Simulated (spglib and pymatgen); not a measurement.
```cif
data_Ca8S16Si4
_chemical_formula_sum 'Ca8 Si4 S16'
_space_group_name_H-M_alt 'Pnma'
_space_group_IT_number 62
_space_group_name_Hall '-P 2ac 2n'
_cell_length_a 13.63956
_cell_length_b 8.19168
_cell_length_c 6.21846
_cell_angle_alpha 90.000
_cell_angle_beta 90.000
_cell_angle_gamma 90.000
loop_
_atom_site_label
_atom_site_type_symbol
_atom_site_symmetry_multiplicity
_atom_site_Wyckoff_symbol
_atom_site_fract_x
_atom_site_fract_y
_atom_site_fract_z
_atom_site_occupancy
Ca1 Ca 4 a 0.00000 0.00000 0.00000 1
Ca2 Ca 4 c 0.22706 0.75000 0.48604 1
Si1 Si 4 c 0.09356 0.25000 0.40721 1
S1 S 8 d 0.16661 0.04361 0.27074 1
S2 S 4 c 0.09338 0.25000 0.74682 1
S3 S 4 c 0.44774 0.25000 0.22038 1
```

Problem. What layers does a cut along (010) meet, and what is the surface unit cell?

Solution. Surface mesh 6.218 Å × 13.640 Å, angle 90.0°, area 84.82 Å². The stacking repeats (up to a lateral shift) every 8.192 Å. Layers (atoms within 0.1 Å grouped), per mesh:

```csv
layer,height (Å),atoms,gap to next (Å)
1,0.00,Ca2 S4 Si2,1.69
2,1.69,S2,0.36
3,2.05,Ca2,0.36
4,2.41,S2,1.69
5,4.10,Ca2 S4 Si2,1.69
6,5.79,S2,0.36
7,6.14,Ca2,0.36
8,6.50,S2,1.69
```

Coordinates from mp-1194033 of the Materials Project (computed, not measured). By spglib and pymatgen, symprec 0.01 Å.
